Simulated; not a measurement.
Job for the program: R-r2SCAN/def2-TZVPPD on C2H6O (SMILES COC) with ghost functions, monomers drawn apart or pushed together. Files ending in .json are basis or fitting sets from the Basis Set Exchange.

Input for the program:
```yaml
crystal:
  periodic: [false, false, false]
  atoms:
    - {symbol: C, position_ang: [2.38002495, 0.29982498, 6.80388278]}
    - {symbol: O, position_ang: [1.24500023, 1.11259962, 6.59539399]}
    - {symbol: C, position_ang: [0.14720351, 0.71797334, 7.38985676]}
    - {symbol: H, position_ang: [2.17250729, -0.74662410, 6.54803270]}
    - {symbol: H, position_ang: [2.71688865, 0.34761160, 7.84731947]}
    - {symbol: H, position_ang: [3.17179200, 0.67402312, 6.15677055]}
    - {symbol: H, position_ang: [-0.16151325, -0.30942749, 7.15998704]}
    - {symbol: H, position_ang: [-0.67596099, 1.39517216, 7.16737068]}
    - {symbol: H, position_ang: [0.38625918, 0.78317227, 8.45903136]}
basis:
  gaussian:
    orbitals: def2-TZVPPD.json
    ghost_atoms:
      - {symbol: P, position_ang: [-0.38500605, -0.42934556, 1.47399491]}
      - {symbol: H, position_ang: [-0.76486186, -0.48296761, 0.10541463]}
      - {symbol: H, position_ang: [-1.21144260, 0.68552373, 1.75428419]}
      - {symbol: H, position_ang: [0.76051400, 0.36303156, 1.22046976]}
hamiltonian:
  xc: {name: r2SCAN}
scf: {lower_state_search: off}
```

It printed:

```
Functional definition: r2SCAN
[...]
these checks for a lower state are left out or cut short: stability, starts, cluster_reference, orbital_swaps, neighbouring_geometries, increment
integrals: 0.23 GiB planned
1353 factors; their error is unknown
mean field: 1.69 GiB planned
mean field evaluation 1: about -4210.5409 eV, gradient 5.7e1 eV
mean field evaluation 2: about -4203.7787 eV, gradient 7.9e1 eV
mean field evaluation 4: about -4217.6779 eV, gradient 4.2e0 eV
mean field evaluation 8: about -4217.7091 eV, gradient 5.1e-2 eV
mean field evaluation 16: about -4217.6722 eV, gradient 2.7e-5 eV
mean field -4217.67223360 eV, -154.9965957439 hartree, gradient 1.7e-6 eV, S^2 0.000000; 0 other end points of the search recorded, 0 dependent functions left out
reference -4217.67224628 eV, -154.9965962100 hartree; 13, 13 occupied and 302, 302 virtual orbitals, 1353 factors
Total energy: -4217.67224628 eV, -154.9965962100 hartree
Checks for a lower state left out: stability, starts, cluster_reference, orbital_swaps, neighbouring_geometries, increment
```

The run converged.

Cost: around 11 core-seconds (rough).
